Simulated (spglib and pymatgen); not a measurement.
**LiGe: one structure**

A powder of LiGe is tetragonal.

Simulated powder pattern, Cu Kα1, λ = 1.54056 Å (kinematic, ideal powder, no thermal factors, no anomalous dispersion; the 18 strongest lines at most, above 1 %, up to 2θ = 90°):

```tsv
2θ (°)	I/Imax (%)
22.37	71
24.93	14
29.43	56
35.19	11
39.35	100
44.93	36
47.36	13
49.01	18
50.75	15
54.63	19
58.32	5.1
65.43	11
67.34	17
68.67	13
73.77	6.2
79.10	25
82.64	7.5
84.65	9.0
```

### Question
What lattice and cell parameters give these lines?

### Answer
Centring I, a = 4.031 Å, b = 4.031 Å, c = 23.014 Å, α = 90.00°, β = 90.00°, γ = 90.00°. Lines: 22.37° (101), 24.93° (103), 29.43° (105), 35.19° (107), 39.35° (116), 44.93° (200), 47.36° (0 0 12), 49.01° (1 0 11), 50.75° (211), 54.63° (215), 58.32° (217), 65.43° (220), 67.34° (2 0 12), 68.67° (2 1 11), 73.77° (1 0 17), 79.10° (316), 82.64° (1 1 18), 84.65° (2 2 12). The structure behind the pattern has space group I4₁/amd, origin choice 1 (No. 141); the lines alone need not fix it.

Coordinates from mp-8490 of the Materials Project (computed, not measured). Worked out with spglib and pymatgen to 0.01 Å.
